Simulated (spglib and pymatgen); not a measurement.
Space group Pnma (No. 62); a = 6.763 Å, b = 4.149 Å, c = 7.613 Å, α = β = γ = 90.00°

```
atom  site  symmetry       x       y       z
----  ----  --------  ------  ------  ------
Zr      4c       .m.  0.4994  0.2500  0.3069
Ni      4c       .m.  0.1813  0.2500  0.5896
Sb      4c       .m.  0.2056  0.7500  0.4080
```

**Question.** Decompose the zone-centre vibrations into irreducible representations and say which are IR or Raman active.

**Answer.** Point group mmm, 12 atoms in the primitive cell, 36 modes. Γ = 6Ag + 3B1g + 6B2g + 3B3g + 3Au + 6B1u + 3B2u + 6B3u. Acoustic: B1u + B2u + B3u. IR active: 5B1u + 2B2u + 5B3u. Raman active: 6Ag + 3B1g + 6B2g + 3B3g. Silent: 3Au. (Labels as in phonopy's character tables, standard setting.)

The structure is the DFT-relaxed one (GGA, GGA+U or r2SCAN) of Materials Project entry mp-20697. Analysis: spglib and pymatgen, 0.01 Å.
